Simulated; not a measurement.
## Stack of H-SiSi-Cl chair under HfGe2As4, shifted by a third of the diagonal in a perpendicular field

What dipole does a perpendicular field induce in the stack of H-SiSi-Cl chair under HfGe2As4, shifted by a third of the diagonal? A positive field points along +c.

Method: plane-wave DFT, PBE-D3(BJ), built-in PAW, in the first sound run; inputs show where later runs differ.

This is a report of a sequence of runs, with most program output left out.

## Step 1: Starting point

The cell holds 11 atoms: 1 Cl, 2 Si, 1 H, 4 As, 2 Ge and 1 Hf. Its edges and angles: a = 3.697 Å, b = 3.697 Å, c = 64.410 Å, α = 90.0°, β = 90.0°, γ = 120.0°. Regions: layer 1: H-SiSi-Cl chair, 4 atoms (1 Cl, 2 Si and 1 H); layer 2: HfGe2As4, 7 atoms (4 As, 2 Ge and 1 Hf). Vacuum lies along c.

## Step 2: Relaxing the slab

The starting cell is a guess, so the in-plane lattice and the atoms are relaxed first, with the slab cut off from its images along the normal.

input.yaml

```yaml
crystal:
  lattice:
    - [3.6965, 0.0, 0.0]
    - [-1.84825, 3.2012629051, 0.0]
    - [0.0, 0.0, 64.4103425563]
  atoms:
    - { symbol: Cl, position: [0.6666666667, 0.3333333333, 0.3702821481] }
    - { symbol: Si, position: [0.6666666667, 0.3333333333, 0.4033513713] }
    - { symbol: Si, position: [0.3333333333, 0.6666666667, 0.4148402095] }
    - { symbol: H, position: [0.3333333333, 0.6666666667, 0.4368863583] }
    - { symbol: As, position: [0.3333333333, 0.6666666667, 0.4780288192] }
    - { symbol: Ge, position: [0.6666666667, 0.3333333333, 0.4914272676] }
    - { symbol: As, position: [0.6666666667, 0.3333333333, 0.5274463277] }
    - { symbol: Hf, position: [0.3333333333, 0.6666666667, 0.5538733356] }
    - { symbol: As, position: [0.6666666667, 0.3333333333, 0.5803003435] }
    - { symbol: Ge, position: [0.6666666667, 0.3333333333, 0.6163194036] }
    - { symbol: As, position: [0.3333333333, 0.6666666667, 0.6297178519] }
  periodic: [true, true, false]
kpoints:
  mp_grid: { grid: [12, 12, 1] }
hamiltonian:
  xc: pbe
  dispersion: d3bj
scf:
  occupations: { method: fermi_dirac, width: 0.05 }
  convergence: { dr2_threshold: 1.0e-09 }
relax:
  f_tol: 0.004
  max_steps: 90
  cell: {}
output:
  write_potential: true
  write_density: true
  volumetric_format: npy
```

On the command line:

```bash
dft run input.yaml --threads 4 --pin off --max-ram 12288MiB --backend cpu --events-out ev --progress --plain --runs-dir out
```

Wall time 4 min (4 threads of Intel Xeon Platinum 8375C at 2.90GHz (Ice Lake), shared host); peak memory 2.3 GiB.

Relaxation path:

| step | energy less that of the first step (eV) | largest force component (eV/Å) | volume (Å³) |
| --- | --- | --- | --- |
| 1 | 0.0000 | 2.9975 | 762.20 |
| 2 | -1.2641 | 0.6031 | 773.68 |
| 3 | -1.5283 | 0.2480 | 807.53 |
| 4 | -1.5586 | 0.0638 | 817.73 |
| 5 | -1.5613 | 0.0371 | 819.25 |
| 6 | -1.5615 | 0.0060 | 819.33 |
| 7 | -1.5615 | 0.0019 | 819.30 |
| 8* | -1.5661 | 0.0025 | 819.30 |

Relaxation steps marked * repeat the geometry before them on a plane-wave basis chosen anew for their cell, so energy and pressure can jump there.

The run keeps the 6 symmetry operations that it works with, so distortions that break them were not tested.

| cell as run | before | after | change |
| --- | --- | --- | --- |
| a (Å) | 3.697 | 3.832 | +3.7 % |
| b (Å) | 3.697 | 3.832 | +3.7 % |

The atoms that moved most (Å, along periodic axes as changes of fractional coordinates times the final cell, across vacuum about the mean position):

```csv
atom,dx,dy,dz,length
Si2,0.000,0.000,-0.384,0.384
As11,0.000,0.000,0.378,0.378
As7,0.000,0.000,0.373,0.373
Si3,0.000,0.000,-0.371,0.371
Cl1,0.000,0.000,-0.323,0.323
H4,0.000,0.000,-0.287,0.287
Ge6,0.000,0.000,0.270,0.270
Hf8,0.000,0.000,0.195,0.195
```

The relaxed structure:

```cif
data_structure
_symmetry_space_group_name_H-M 'P 1'
_symmetry_Int_Tables_number 1
_cell_length_a 3.8325
_cell_length_b 3.8325
_cell_length_c 64.4103
_cell_angle_alpha 90.000
_cell_angle_beta 90.000
_cell_angle_gamma 120.000
_cell_volume 819.30
loop_
_atom_site_label
_atom_site_type_symbol
_atom_site_fract_x
_atom_site_fract_y
_atom_site_fract_z
_atom_site_occupancy
Cl1 Cl 0.66667 0.33333 0.36527 1
Si2 Si 0.66667 0.33333 0.39739 1
Si3 Si 0.33333 0.66667 0.40908 1
H4 H 0.33333 0.66667 0.43243 1
As5 As 0.33333 0.66667 0.47822 1
Ge6 Ge 0.66667 0.33333 0.49561 1
As7 As 0.66667 0.33333 0.53324 1
Hf8 Hf 0.33333 0.66667 0.55690 1
As9 As 0.66667 0.33333 0.58054 1
Ge10 Ge 0.66667 0.33333 0.61820 1
As11 As 0.33333 0.66667 0.63559 1
```

This step gave:

* energy at zero smearing: -46108.3216 eV

The lattice constant a goes from 3.697 to 3.832 Å.

## Step 3: Atoms held, field 0, start network

A sawtooth potential applies the field, turning back in the middle of the vacuum. With the dipole correction the typed value is the field outside the slab. The induced dipole is small, so the SCF threshold is tight.

The cell differs from the one that the last finished run ended in (c 64.410 → 35.412 Å).

input.yaml

```yaml
crystal:
  lattice:
    - [3.8324745628, 0.0, 0.0]
    - [-1.9162372814, 3.3190203307, 0.0]
    - [0.0, 0.0, 35.4115205588]
  atoms:
    - { symbol: Cl, position: [0.6666666667, 0.3333333333, 0.2541545762] }
    - { symbol: Si, position: [0.6666666667, 0.3333333333, 0.3125793851] }
    - { symbol: Si, position: [0.3333333333, 0.6666666667, 0.3338315607] }
    - { symbol: H, position: [0.3333333333, 0.6666666667, 0.3763050961] }
    - { symbol: As, position: [0.3333333333, 0.6666666667, 0.4596071301] }
    - { symbol: Ge, position: [0.6666666667, 0.3333333333, 0.4912360157] }
    - { symbol: As, position: [0.6666666667, 0.3333333333, 0.5596834761] }
    - { symbol: Hf, position: [0.3333333333, 0.6666666667, 0.602715994] }
    - { symbol: As, position: [0.6666666667, 0.3333333333, 0.6457083013] }
    - { symbol: Ge, position: [0.6666666667, 0.3333333333, 0.7142064775] }
    - { symbol: As, position: [0.3333333333, 0.6666666667, 0.7458454238] }
kpoints:
  mp_grid: { grid: [18, 18, 1] }
  band_path:
    path: [[0, 0, 0], [0.5, 0, 0], [0.33333333, 0.33333333, 0], [0, 0, 0]]
    npoints: 16
hamiltonian:
  xc: pbe
  dispersion: d3bj
scf:
  occupations: { method: fermi_dirac, width: 0.05 }
  convergence: { dr2_threshold: 1.0e-10 }
efield:
  axis: 3
  dipole_correction: true
  ramp_position: 0.97
  ramp_width: 0.06
  amplitude: 0
output:
  dos: { projected: true, e_range: [-6, 5] }
  bader: true
  write_potential: true
  write_density: true
  volumetric_format: npy
  elf: true
```

The job ended after 83 s (4 threads; peak memory 2.1 GiB).

This step gave:

| Item | Value |
| --- | --- |
| energy at zero smearing | -46108.3234 eV |
| work function, upper face | 4.977 eV |
| work function, lower face | 5.869 eV |
| dipole along the normal | 0.06275 e·Å |
| step between the vacuum levels | -0.8926 eV |

Running mean over a fixed 2.5 Å (it still follows the layers) of the planar mean; the ramp of the sawtooth is left out. Electron's electrostatic potential energy less the Fermi level against z:

| z (Å) | electron's electrostatic potential energy less the Fermi level (eV) |
| --- | --- |
| 4 | 5.87 |
| 5 | 5.87 |
| 6 | 5.86 |
| 7 | 5.58 |
| 8 | 2.75 |
| 9 | 0.776 |
| 10 | -2.60 |
| 11 | -5.71 |
| 12 | -5.31 |
| 13 | 0.135 |
| 14 | 3.50 |
| 15 | 2.22 |
| 16 | -1.79 |
| 17 | -4.25 |
| 18 | -2.59 |
| 19 | -0.270 |
| 20 | -2.88 |
| 21 | -5.94 |
| 22 | -5.31 |
| 23 | -1.48 |
| 24 | -0.735 |
| 25 | -3.17 |
| 26 | -4.13 |
| 27 | -0.207 |
| 28 | 3.27 |
| 29 | 4.84 |
| 30 | 4.97 |
| 31 | 4.98 |
| 32 | 4.98 |

The density of states has structure finer than the step of the table below, so its rows give means over 0.2 eV, whole bins alone (the curve runs from -6 to 1.99 eV). Peaks (eV: height): -4.35: 11.9, -3.93: 12.6, -2.64: 13.7, -2.53: 17.9, -1.89: 17.7, -1.45: 18.6, -0.93: 13.1.

Table of density of states by energy, zero at the Fermi level; means over each step:

energy (eV), density of states (states/eV a cell) and a bar:
```
     -5.8        0.7 ##
     -5.6        1.0 ###
     -5.4        0.1 
     -5.2        0.0 
     -5.0        0.0 
     -4.8        0.0 
     -4.6        1.7 #####
     -4.4        6.0 #################
     -4.2        8.5 #########################
     -4.0        9.0 ##########################
     -3.8        7.4 ######################
     -3.6        8.0 #######################
     -3.4        5.2 ###############
     -3.2        4.6 #############
     -3.0        6.9 ####################
     -2.8        6.1 ##################
     -2.6       10.4 ##############################
     -2.4        7.8 #######################
     -2.2        6.4 ##################
     -2.0        7.4 #####################
     -1.8        9.9 #############################
     -1.6        5.6 ################
     -1.4        8.0 #######################
     -1.2        6.2 ##################
     -1.0        9.9 #############################
     -0.8        8.5 #########################
     -0.6        4.0 ############
     -0.4        2.0 ######
     -0.2        1.3 ####
      0.0        1.0 ###
      0.2        1.2 ###
      0.4        1.8 #####
      0.6        2.9 ########
      0.8        2.2 ######
      1.0        0.9 ##
      1.2        1.0 ###
      1.4        2.7 ########
      1.6        4.5 #############
      1.8        2.5 #######
```

Projected DOS per atom over height of the atomic layer and energy from the Fermi level. Layers: Cl Si Si H As Ge As Hf As Ge As from below.

Ten even steps from '0' (0.00 states/eV) to '9' (2.91 states/eV), each cell a mean:
```
00001101011
00001102011
00000001000
00000005000
00000003000
00000001000
00000011100
00102053502
11203054503
21202122212
20104232325
30102121212
91212221122
51102111112
31101111111
42212122211
63311132321
32201211111
00000000000
00000000000
00000000000
00000000000
```
Columns: height of the atomic layer (Å) from 9 to 26.4 (not evenly spaced); rows upwards: energy from the Fermi level (eV) from -5.96 to 1.96.

Electronic bands along the path, in eV, zero at the Fermi level:

```
  point  band 62  band 63  band 64  band 65  band 66  band 67  band 68  band 69
      Γ    -0.03    -0.03     0.04     0.04     0.60     1.03     1.68     1.89
halfway    -0.87    -0.86    -0.77    -0.73     0.55     1.67     1.73     2.25
      M    -1.41    -1.28    -1.20    -0.36    -0.06     1.26     1.35     1.85
halfway    -1.82    -1.72    -1.37    -0.83     0.60     1.68     2.38     2.90
      K    -2.48    -2.17    -1.45    -0.62     1.35     1.42     2.25     2.59
halfway    -1.37    -1.03    -0.94    -0.82     0.63     2.18     2.93     2.94
      Γ    -0.03    -0.03     0.04     0.04     0.60     1.03     1.68     1.89
```

ELF in the ca plane at fractional y = 0.333, with atoms of Cl and Si and Ge and As within 0.2 Å of it. It is the smooth field of the valence electrons, not physical close to the nuclei.

Ten even steps from '0' (0.00) to '9' (0.89), each cell a mean:
```
00368998634799852100000234565544456788731368
01479999875468751000000012443234676656752477
01489857985233431000000001331003676223642464
01489746895233431000000001331003675223642454
01479999875367751000000012443224676556752466
01368998644799852100000233565444456778742378
00135775312799853232002455666543124677411146
00000110001477643464003676655421001232111112
00000000001467543564003676655421001222111112
00024664212689753332002566666542124676310136
```
Columns run along c (16.0 Å, from fractional 0.19 to 0.64 of the cell), rows up along a (3.8 Å). Atoms in or near the plane, at fractional coordinates: Cl at (0.25, 0.67), Si at (0.31, 0.67), Ge at (0.49, 0.67), As at (0.56, 0.67).

Electrostatic potential energy in the ca plane at fractional y = 0.333, with atoms of Cl and Si and Ge and As within 0.2 Å of it. With pseudopotentials it is smooth inside the atoms' cores, unlike the true potential.

Ten even steps from '0' (-44 eV) to '9' (7 eV), each cell a mean:
```
99999888998778899999999999887778998777888887
99997324785224789999999999864335886666688875
99984000462001589999999999841013776998588867
99984000462000589999999999841013776998588868
99997213675113789999999999863235886676688876
99999878888767899999999999887668898767888887
99999999999888889999999998888889999998887888
99999999999988889999999998888999999999877789
99999999999988889999999998888999999999877789
99999999999888889999999998888899999999887889
```
Columns run along c (16.0 Å, from fractional 0.19 to 0.64 of the cell; values clipped at the 3rd and 97th percentile), rows up along a (3.8 Å). Atoms in or near the plane, at fractional coordinates: Cl at (0.25, 0.67), Si at (0.31, 0.67), Ge at (0.49, 0.67), As at (0.56, 0.67).

Valence density in the ca plane at fractional y = 0.333, with atoms of Cl and Si and Ge and As within 0.2 Å of it. It is the smooth field of the valence electrons, not physical close to the nuclei.

Ten steps, logarithmic in the rise over the least value, from '0' (0 e/Å³) to '9' (27 e/Å³), each cell a mean:
```
00000000000000000112211111111000000000011121
00000000000000000234332111211000000000011344
00000000000000001343342210111000000000012699
00000000000000001332343210111000000000012699
00000000000000001234432111211000000000011355
00000000000000000122211111211000000000011222
00000000000000000001000011111000000000111111
00000000000000000000000001111000000000111110
00000000000000000000000001111000000000111110
00000000000000000000000011111000000000111110
```
Columns run along c (16.0 Å, from fractional 0.06 to 0.51 of the cell), rows up along a (3.8 Å). Atoms in or near the plane, at fractional coordinates: Cl at (0.25, 0.67), Si at (0.31, 0.67), Ge at (0.49, 0.67).

The work function of the upper face is 4.98 eV.

## Step 4: Single point, field 0.03 V/Å

Changes to input.yaml since step 3:

```diff
@@ -33,6 +33,4 @@
   ramp_width: 0.06
-  amplitude: 0
+  amplitude: 0.03
 output:
-  dos: { projected: true, e_range: [-6, 5] }
-  bader: true
   write_potential: true
@@ -40,2 +38 @@
   volumetric_format: npy
-  elf: true
```

The job ended after 61 s (4 threads; peak memory 2 GiB; 4 min of CPU time).

The dipole is 0.102 e·Å, 0.0390 e·Å from its value without field.

## Step 5: Atoms held, field -0.03 V/Å

Changes to input.yaml since step 4:

```diff
@@ -33,3 +33,3 @@
   ramp_width: 0.06
-  amplitude: 0.03
+  amplitude: -0.03
 output:
```

Run time: 58 s. Hardware: 4 threads; peak memory 2 GiB; 3.8 min of CPU time.

The dipole is 0.0236 e·Å, -0.0391 e·Å from its value without field.

## Step 6: Atoms held, field 0.15 V/Å

Changes to input.yaml since step 5:

```diff
@@ -31,5 +31,5 @@
   dipole_correction: true
-  ramp_position: 0.97
-  ramp_width: 0.06
-  amplitude: -0.03
+  ramp_position: 0.9687
+  ramp_width: 0.0675
+  amplitude: 0.15
 output:
```

Run time: 60 s. Hardware: 4 threads; peak memory 2 GiB; 3.9 min of CPU time.

The dipole is 0.257 e·Å, 0.194 e·Å from its value without field.

## Step 7: Atoms held, field 0.25 V/Å

Changes to input.yaml since step 6:

```diff
@@ -33,3 +33,3 @@
   ramp_width: 0.0675
-  amplitude: 0.15
+  amplitude: 0.25
 output:
```

It took 56 s on 4 threads; peak memory 2 GiB.

The dipole is 0.382 e·Å, 0.319 e·Å from its value without field.

## Step 8: Atoms held, field -0.25 V/Å

Changes to input.yaml since step 7:

```diff
@@ -33,4 +33,6 @@
   ramp_width: 0.0675
-  amplitude: 0.25
+  amplitude: -0.25
 output:
+  dos: { projected: true, e_range: [-6, 5] }
+  bader: true
   write_potential: true
@@ -38 +40,2 @@
   volumetric_format: npy
+  elf: true
```

Run time: 85 s. Hardware: 4 threads; peak memory 2.1 GiB; 5.6 min of CPU time.

The dipole is -0.265 e·Å, -0.327 e·Å from its value without field.

## Step 9: Response, atoms held

This step: plane-wave DFT, PBE-D3(BJ), built-in PAW; response to a field along the normal, atoms held.

The dipoles give the slope, and the difference of two potentials shows where the field is screened.

Numbers from this step:

```
equivalent conductor thickness p/(ε₀AE) : 18.53 Å
distance between the outer atoms        : 17.41 Å
```

The dipole of the cell by applied field:

```
applied field (V/Å)  dipole of the cell (e·Å)
             -0.250                    -0.265
             -0.030                    0.0236
              0.000                    0.0627
              0.030                     0.102
              0.150                     0.257
              0.250                     0.382
```

Local field over the applied field, running mean. From the potentials at -0.03 and 0.03 V/Å; running mean over 2.5 Å. Table of local field over applied field by z:

| z (Å) | local field over applied field |
| --- | --- |
| 5 | 0.999 |
| 6 | 0.990 |
| 7 | 0.900 |
| 8 | 0.604 |
| 9 | 0.308 |
| 10 | 0.193 |
| 11 | 0.121 |
| 12 | 0.0290 |
| 13 | 0.0509 |
| 14 | 0.104 |
| 15 | 0.0892 |
| 16 | 0.0328 |
| 17 | 0.00829 |
| 18 | 0.00225 |
| 19 | -1.8e-4 |
| 20 | 0.00192 |
| 21 | 0.0138 |
| 22 | 0.0195 |
| 23 | 0.0326 |
| 24 | 0.0709 |
| 25 | 0.0469 |
| 26 | 0.0609 |
| 27 | 0.279 |
| 28 | 0.631 |
| 29 | 0.901 |
| 30 | 0.985 |
| 31 | 0.998 |

The induced electron density oscillates, so the rows of the table below give means over windows of 1 Å about each position, cut where the curve ends. Its maxima inside the range that stand out by 2 % of the span (Å: e/Å³ per V/Å): 8.3: 0.00399, 11.1: 0.00272, 12.7: -2.0e-4, 15.2: 7.4e-4, 18.4: 2.9e-4, 20.1: 1.2e-4, 21.8: 8.5e-4, 23.6: 1.2e-4, 25.1: 0.00128. Its minima: 10.0: -0.00144, 12.1: -6.5e-4, 13.4: -7.7e-4, 17.6: -2.8e-4, 19.3: -1.5e-4, 20.8: -5.0e-4, 23.0: -7.7e-4, 24.3: -4.5e-4, 27.4: -0.00343.

Electrons, planar mean, per unit field. The induced electron density by z; means over each step:

z (Å), induced electron density (e/Å³ per V/Å) and a bar from the least value:
```
        5    0.00000 #############
        6    0.00004 ##############
        7    0.00057 ################
        8    0.00304 ##############################
        9    0.00109 ###################
       10   -0.00089 ########
       11    0.00188 ########################
       12   -0.00027 ############
       13   -0.00045 ###########
       14   -0.00028 ############
       15    0.00058 #################
       16    0.00020 ##############
       17    0.00000 #############
       18    0.00004 ##############
       19    0.00001 #############
       20    0.00003 #############
       21   -0.00032 ############
       22    0.00040 ################
       23   -0.00050 ###########
       24   -0.00021 ############
       25    0.00071 #################
       26   -0.00046 ###########
       27   -0.00207 ##
       28   -0.00243 
       29   -0.00058 ##########
       30   -0.00008 #############
       31   -0.00001 #############
```

By hand: between -0.03 and 0.03 V/Å the dipole changes by 0.07814 e·Å, a slope of 1.302 e·Å²/V. A perfect conductor of thickness t has p = ε₀AEt, so t = 180.95 × 1.302 / 12.720 = 18.53 Å (e/ε₀ = 180.95 V·Å, A in Å²).

The induced dipole is that of a conductor 18.53 Å thick.

(Part 1 of 2 ends here.)

[Logs are printed without paths, hosts, clocks, repeated set-up lines and the standing remarks that a program may print on its own settings, such as how far it seeks lower states.]

[Hosts, paths, dates, database ids (printed as entryN), source tags and the programs' standing remarks are cut or masked in the printed files.]

[Maps of the electrostatic potential energy from the program leave out the sawtooth potential of an applied field or a dipole correction, so their vacuum need not be flat; planar profiles and work functions include it.]

[The density of states shown here was stored with 400 of the rows of the run's finer table, so its peaks can read low, often by over a quarter, or be missed, and its means over a window can be off by a tenth or more.]
